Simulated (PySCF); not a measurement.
Gas-phase reaction: BHF₂ + HF → BF₃ + H₂

Energies from PySCF, thermal terms from the rigid-rotor harmonic-oscillator model, ideal gas at 1 bar. Table values come from the NASA 1993 polynomials. † marks an energy on the PBE0/def2-TZVP geometry and frequencies; other levels use their own. 6-31G* has spherical d functions here. All species are closed-shell singlets. B3LYP is the form with VWN-RPA correlation. The harmonic model lacks anharmonicity and excited electronic states, which grow with temperature; levels with a mode under 35 cm⁻¹ are left out. The table's entry may be an old estimate for BHF₂ (not checked at source).

ΔH° and ΔS° at 298 K: table -129 kJ, -33 J/K; B3LYP/6-31G* -179 kJ, -33 J/K; B3LYP/def2-TZVP† -134 kJ, -33 J/K; BLYP/def2-TZVP† -133 kJ, -33 J/K.

### Question
With the heat capacities included, give log10 K at 500, 600, 1400, 2000, 2500 K for each.

### Answer
```tsv
T (K)	table	B3LYP/6-31G*	B3LYP/def2-TZVP†	BLYP/def2-TZVP†
500	11.8	17.0	12.3	12.2
600	9.6	13.9	10.0	10.0
1400	3.4	5.2	3.6	3.5
2000	2.1	3.3	2.1	2.1
2500	1.4	2.4	1.5	1.5
```
Ten kJ in ΔG° is worth 1.04 decades in K at 500 K and 0.21 at 2500 K. Holding ΔH° and ΔS° at their 298 K values would give 1.0 (table), 2.0 (B3LYP/6-31G*), 1.1 (B3LYP/def2-TZVP†) at 2500 K.
